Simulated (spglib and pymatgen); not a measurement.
A powder of HfCuSi2 is tetragonal.

Simulated powder pattern, Co Kα, λ = 1.79026 Å (kinematic, ideal powder, no thermal factors, no anomalous dispersion; the 18 strongest lines at most, above 1 %, up to 2θ = 90°):

```csv
2θ (°),I/Imax (%)
11.46,11
23.04,15
30.63,85
36.81,8.4
40.45,11
45.50,38
47.07,100
47.09,19
55.85,6.7
58.54,30
63.76,4.8
67.52,21
67.55,14
77.13,18
78.30,18
85.23,4.4
87.50,10
87.54,10
```

Q: Index the lines and give the lattice centring and cell parameters.

A: Centring P, a = b = 3.661 Å, c = 8.964 Å, α = β = γ = 90.00°. Lines: 11.46° (001), 23.04° (002), 30.63° (101), 36.81° (102), 40.45° (110), 45.50° (103), 47.07° (112), 47.09° (004), 55.85° (104), 58.54° (200), 63.76° (202), 67.52° (211), 67.55° (105), 77.13° (213), 78.30° (204), 85.23° (214), 87.50° (220), 87.54° (116). The structure behind the pattern has space group P4/nmm, origin choice 1 (No. 129); the lines alone need not fix it.

Structure: Materials Project mp-20401, relaxed with DFT. Analysis: spglib and pymatgen, 0.01 Å.
